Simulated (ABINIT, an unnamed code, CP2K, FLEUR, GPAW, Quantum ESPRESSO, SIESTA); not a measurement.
## Code comparison for Li2S (P1, 3 atoms in the cell)

Self-consistent single point.

```yaml
crystal:
  lattice:
    - [0.00000, 2.86000, 2.86000]
    - [2.86000, 0.00000, 2.86000]
    - [2.86000, 2.86000, 0.00000]
  atoms:
    - { symbol: Li, position: [0.24969, 0.21607, 0.25865] }
    - { symbol: Li, position: [0.73156, 0.75944, 0.72872] }
    - { symbol: S, position: [0.01875, 0.02449, 0.01263] }
```

Shared settings, as the unnamed code writes them: kpoints.mp_grid.grid = 5 5 5; scf.occupations.method = fermi_dirac; scf.occupations.width = 0.0015 Ry. Potentials and cutoffs stand in the table.

```
code                                                                                                                                 model  pressure (GPa)  largest force (eV/Å)  gap on the mesh (eV)           cutoff
----------------  ------------------------------------------------------------------------------------------------------------------------  --------------  --------------------  --------------------  ---------------
unnamed                                                                                        LDA (PW92), default PAW files made with PBE           -1.66                 1.046                 3.352          default
ABINIT                                                     LDA (PW92), norm-conserving pseudopotentials (PseudoDojo nc-sr-04 LDA standard)           -1.67                 1.047                 3.356            37 Ha
FLEUR                                                         LDA (Perdew-Zunger), all-electron FLAPW (FLEUR), scalar-relativistic valence               –                     –                 3.355  Kmax 4.5 1/bohr
Quantum ESPRESSO                                                                       LDA (PZ), GBRV 1.5 ultrasoft (LDA) pseudopotentials           -1.63                 1.051                 3.352            40 Ry
GPAW                                                                         LDA (Perdew-Wang 92), GPAW PAW datasets LDA (gpaw-data 1.0.1)           -0.94                 1.093                 3.349           600 eV
CP2K                                                  LDA (Pade form), GPW, DZVP-MOLOPT-SR-GTH basis, GTH-PADE potentials (GTH_POTENTIALS)           -1.08                 1.090                 3.610      grid 400 Ry
SIESTA            LDA PW92, numerical atomic orbitals TZP, PseudoDojo LDA standard norm-conserving potentials (rewritten from UPF to PSML)           -1.52                 1.146                 3.433      grid 300 Ry
```

Size of the force on each atom (eV/Å): Sizes of forces hide their directions.

```csv
code,Li1,Li2,S3
unnamed code,0.780,0.379,1.046
ABINIT,0.780,0.380,1.047
Quantum ESPRESSO,0.783,0.381,1.051
GPAW,0.818,0.394,1.093
CP2K,0.817,0.418,1.090
SIESTA,0.850,0.423,1.146
```

A dash marks a value that a program does not give, or that is left out as unsure.

Gaps are read on the mesh.

The spread over the programs that give each value: pressure within 0.73 GPa; largest force within 0.100 eV/Å; gap on the mesh within 0.261 eV.

CP2K and SIESTA use small atom-centred bases, whose incompleteness enters pressures, forces and empty levels differently from a plane-wave cutoff. FLEUR treats all electrons, but the usual bases taken here (sphere radii, linearisation, local orbitals, empty states) were not tested for convergence, so the values are no reference for the others. The unnamed code's pressure is given at a fixed set of plane waves, as the other plane-wave codes print theirs. The same LDA comes in different parametrisations, which differ slightly. In the gap, CP2K (by 0.257) lies more than 0.12 eV from the median of the plane-wave programs. In the force vectors, SIESTA (by 0.097) lies more than 0.08 eV/Å from the median of the plane-wave programs.

The starting cell has typed, rounded lattice constants, without a prior relaxation at this level. Its atoms were displaced at random from the sites of space group no. 225.

Keys are those of the unnamed code.
